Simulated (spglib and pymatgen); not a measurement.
**Na2SO4 in Fddd**

Space group Fddd, origin choice 1 (No. 70); a = 5.8222 Å, b = 9.6964 Å, c = 12.2040 Å, α = β = γ = 90.00°

| atom | site | symmetry | x | y | z |
|---|---|---|---|---|---|
| Na | 16f | .2. | 0.0000 | 0.1848 | 0.0000 |
| S | 8b | 222 | 0.5000 | 0.5000 | 0.5000 |
| O | 32h | 1 | 0.3535 | 0.0901 | 0.0684 |

Problem. Decompose the zone-centre vibrations into irreducible representations and say which are IR or Raman active.

Solution. Point group mmm, 14 atoms in the primitive cell, 42 modes. Γ = 4Ag + 6B1g + 5B2g + 6B3g + 4Au + 6B1u + 5B2u + 6B3u. Acoustic: B1u + B2u + B3u. IR active: 5B1u + 4B2u + 5B3u. Raman active: 4Ag + 6B1g + 5B2g + 6B3g. Silent: 4Au. (Labels as in phonopy's character tables, standard setting.)

The structure is the DFT-relaxed one (GGA, GGA+U or r2SCAN) of Materials Project entry mp-4770. (spglib and pymatgen; tolerance 0.01 Å.)
